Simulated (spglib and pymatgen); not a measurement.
Tm4Zn5Ge6 in Cmc2₁

Space group Cmc2₁ (No. 36); a = 4.1689 Å, b = 18.3126 Å, c = 15.0966 Å, α = β = γ = 90.00°

| atom | site | symmetry | x | y | z |
|---|---|---|---|---|---|
| Tm | 4a | m.. | 0.0000 | 0.0322 | 0.7630 |
| Tm | 4a | m.. | 0.0000 | 0.1681 | 0.3037 |
| Tm | 4a | m.. | 0.0000 | 0.1752 | 0.9448 |
| Tm | 4a | m.. | 0.0000 | 0.0170 | 0.5003 |
| Zn | 4a | m.. | 0.0000 | 0.5651 | 0.1850 |
| Zn | 4a | m.. | 0.0000 | 0.1515 | 0.6268 |
| Zn | 4a | m.. | 0.0000 | 0.6502 | 0.4813 |
| Zn | 4a | m.. | 0.0000 | 0.6993 | 0.1248 |
| Zn | 4a | m.. | 0.0000 | 0.3453 | 0.2728 |
| Ge | 4a | m.. | 0.0000 | 0.2279 | 0.7656 |
| Ge | 4a | m.. | 0.0000 | 0.4312 | 0.4062 |
| Ge | 4a | m.. | 0.0000 | 0.2234 | 0.4861 |
| Ge | 4a | m.. | 0.0000 | 0.5603 | 0.3542 |
| Ge | 4a | m.. | 0.0000 | 0.4333 | 0.1291 |
| Ge | 4a | m.. | 0.0000 | 0.1131 | 0.1176 |

**Question.** How many optical modes are there at Γ, of which symmetry, and which show in IR and Raman spectra?

**Answer.** Point group mm2, 30 atoms in the primitive cell, 90 modes. Γ = 30A1 + 15A2 + 15B1 + 30B2. Acoustic: A1 + B1 + B2. IR active: 29A1 + 14B1 + 29B2. Raman active: 29A1 + 15A2 + 14B1 + 29B2. Silent: none. (Labels as in phonopy's character tables, standard setting.)

Coordinates from mp-16189 of the Materials Project (computed, not measured). By spglib and pymatgen, symprec 0.01 Å.
